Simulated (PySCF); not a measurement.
Gas-phase reaction: ZnH2 ⇌ Zn + 2 H

Method: PySCF energies plus ideal-gas RRHO corrections (1 bar). † marks an energy on the PBE0/def2-TZVP geometry and frequencies; other levels use their own. MP2 and CCSD(T) freeze the core. 6-31G* has spherical d functions here. Open shells (unrestricted): H (multiplicity 2); the rest are closed-shell singlets. Zn: all electrons, no relativistic terms. ZnH2: computed as isolated molecules; such fragments, hydroxides, amides, oligomers or adducts are transient or little studied in the gas. MP2 isn't extrapolated to the basis-set limit; its ΔH°(298 K) is 389.2 kJ in def2-SVP and 404.3 kJ in def2-TZVPP. CCSD(T) isn't extrapolated to the basis-set limit; its ΔH°(298 K) is 392.6 kJ in def2-SVP and 414.7 kJ in def2-TZVPP. The harmonic model lacks anharmonicity and excited electronic states, which grow with temperature; levels with a mode under 35 cm⁻¹ are left out.

| level | ΔE electronic, kJ | ΔH°(298 K), kJ | ΔS°(298 K), J/K | ΔG°(2500 K), kJ |
|---|---|---|---|---|
| BLYP/def2-TZVP† | 414 | 393 | 189 | -126 |
| CCSD(T)/def2-SVP† | 414 | 393 | 189 | -126 |
| HF/6-31G* | 328 | 309 | 188 | -202 |
| HF/def2-TZVP† | 321 | 300 | 189 | -219 |
| MP2/def2-TZVPP† | 426 | 404 | 189 | -115 |
| PBE0/def2-TZVP | 424 | 403 | 189 | -116 |
ΔH° is lowest at HF/def2-TZVP† and highest at MP2/def2-TZVPP†. No reference value is set beside these.
